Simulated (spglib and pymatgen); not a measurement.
# CsC₈: one structure

An unreduced description of a crystal follows.

```xyz
9
Lattice="-3.1793 -0.8974 7.0755 3.6017 -1.1144 3.2094 3.7879 3.6287 -2.9909" Properties=species:S:1:pos:R:3 pbc="T T T"
C      4.4528     1.3693     4.3746
C      2.3468     0.5606     0.7262
C      0.2680    -1.1645     8.1911
C      2.6498     1.9272     2.7680
C     -1.5350    -0.6066     6.5845
C      3.7503     1.0996     3.1575
C      4.1481     0.0021     2.3299
C      1.9489     1.6581     1.5538
Cs    -0.3420     0.9386     3.8749
```

Problem. Reduce this cell to its standard setting and name the space group.

Solution. Hexagonal, point group 6/mmm, Pearson symbol hP9; the primitive cell holds 9 atoms. Sites, in one of the equivalent choices of origin:

Space group P6/mmm (No. 191); a = b = 4.9512 Å, c = 6.0383 Å, α = β = 90.00°, γ = 120.00°

| atom | site | symmetry | x | y | z |
|---|---|---|---|---|---|
| Cs | 1b | 6/mmm | 0.0000 | 0.0000 | 0.5000 |
| C | 6l | mm2 | 0.1665 | 0.3329 | 0.0000 |
| C | 2c | -6m2 | 0.3333 | 0.6667 | 0.0000 |

Coordinates from mp-28861 of the Materials Project (computed, not measured). By spglib and pymatgen, symprec 0.01 Å.
